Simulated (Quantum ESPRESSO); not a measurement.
# Electric field gradients in KNa3H4 (changed cell)

```
KNa3H4
1.0
    5.06745     0.00000     0.00000
    0.00000     5.06745     0.00000
    0.00000     0.00000     5.22101
K Na H
1 3 4
Direct
  0.50000   0.50000   0.50000
  0.00000   0.00000   0.50000
  0.50000   0.00000   0.00000
  0.00000   0.50000   0.00000
  0.00000   0.00000   0.00000
  0.50000   0.50000   0.00000
  0.00000   0.50000   0.50000
  0.50000   0.00000   0.50000
```
The cell was made here from a computed Materials Project entry: strained by +2 % along the cube axis and by -1 % across it, atoms relaxed (PBE without dispersion, pw.x of a modified build of Quantum ESPRESSO, symmetry kept). The parent is KNa3H4 in Pm-3m; whether this form has been observed was not checked. Stability against distortions was not tested.

Convention: |Vzz| is the largest principal value, η_Q = (Vxx − Vyy)/Vzz, |C_Q| = |eQVzz/h|. Cores are frozen. Against all-electron runs on small test molecules, this scheme's |Vzz| missed by +10 % on K. Na had no test against all-electron runs.

Quadrupole moments taken as inputs (sizes, barn, from the tables of PySCF and pymatgen): ³⁹K 0.0585, ²³Na 0.104, ²H 0.00286.

### Question
What do the calculations give at each independent site (field gradients by the PAW reconstruction of the field gradient on a scalar-relativistic PBE ground state (Quantum ESPRESSO, JTH datasets), 30 Ha, k-mesh 5×5×5 through Γ)?

### Answer
| site | site symmetry | Vzz (a.u.) | η_Q | ∣C_Q∣ (MHz) |
|---|---|---|---|---|
| K (atom 1) | 4/mmm | 0.081 | 0.00 | 1.12 (³⁹K) |
| Na1 (atom 2) | 4/mmm | 0.023 | 0.00 | 0.56 (²³Na) |
| Na2 (atoms 3, 4) | mmm | 0.023 | 0.03 | 0.57 (²³Na) |
| H1 (atom 5) | 4/mmm | under 0.02 | – | under 0.013 (²H) |
| H2 (atom 6) | 4/mmm | under 0.02 | – | under 0.013 (²H) |
| H3 (atoms 7, 8) | mmm | under 0.02 | – | under 0.013 (²H) |
